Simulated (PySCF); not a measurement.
Gas-phase reaction: 3 Zn + 4 C3H6 (propylene) ⇌ 3 ZnCH3 + 3 C3H5 (allyl)

Computed with PySCF and rigid-rotor harmonic-oscillator thermochemistry at 1 bar. † marks an energy on the PBE0/def2-TZVP geometry and frequencies; other levels use their own. MP2 freezes the core. 6-31G* has spherical d functions here. Open shells (unrestricted): ZnCH3 (multiplicity 2), C3H5 (allyl) (multiplicity 2); the rest are closed-shell singlets. B3LYP is the form with VWN-RPA correlation. Zn: all electrons, no relativistic terms. ZnCH3: computed as isolated molecules; such fragments, hydroxides, amides, oligomers or adducts are transient or little studied in the gas. MP2 isn't extrapolated to the basis-set limit. Warning, spin contamination: C3H5 (allyl) (MP2/def2-TZVPP†).

| level | ΔH°(298 K), kJ |
|---|---|
| B3LYP/6-31G* | 477 |
| B3LYP/def2-TZVP† | 638 |
| BLYP/def2-TZVP† | ___ |
| M06-2X/def2-TZVP† | ___ |
| MP2/def2-TZVPP† | ___ |
| PBE/def2-SVP | ___ |
| PBE0/def2-QZVP† | 578 |
| ωB97X-V/def2-TZVP† | 630 |

Complete the blanks.


- BLYP/def2-TZVP†, ΔH°(298 K), kJ: 641
- M06-2X/def2-TZVP†, ΔH°(298 K), kJ: 650
- MP2/def2-TZVPP†, ΔH°(298 K), kJ: 709
- PBE/def2-SVP, ΔH°(298 K), kJ: 584
